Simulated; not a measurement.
The volume per atom in a series of structures.

Cell A: W (bcc, Im-3m), 1 atom in the cell; spin state with PBE: run without spin, k-point mesh 26×26×26 on the run's own vectors.
```
W
1.0
   -1.59185     1.59185     1.59185
    1.59185    -1.59185     1.59185
    1.59185     1.59185    -1.59185
W
1
Direct
  0.00000   0.00000   0.00000
```

Cell B: W (Pm-3n), 8 atoms in the cell; this is a structure built by hand that this text hasn't matched to a measured one; spin state with PBE: run without spin, k-point mesh 10×10×10 on the run's own vectors.
```
W
1.0
    5.07932     0.00000     0.00000
    0.00000     5.07932     0.00000
    0.00000     0.00000     5.07932
W
8
Direct
  0.00000   0.00000   0.00000
  0.50000   0.50000   0.50000
  0.25000   0.00000   0.50000
  0.75000   0.00000   0.50000
  0.50000   0.25000   0.00000
  0.50000   0.75000   0.00000
  0.00000   0.50000   0.25000
  0.00000   0.50000   0.75000
```

Plane-wave PAW calculations with the program, its default PAW set. Each column's cells are at rest at that level. The structures are the rest points that the relaxations reached, not proven lowest. The meshes named are those of the closing points.

Values (Å³):

| system | PBE | r2SCAN (own geometry) |
|---|---|---|
| A | 16.14 | 15.91 |
| B | 16.38 | 16.13 |

With PBE the value of B exceeds that of A by 0.24 Å³. With r2SCAN (own geometry) the value of B exceeds that of A by 0.22 Å³.
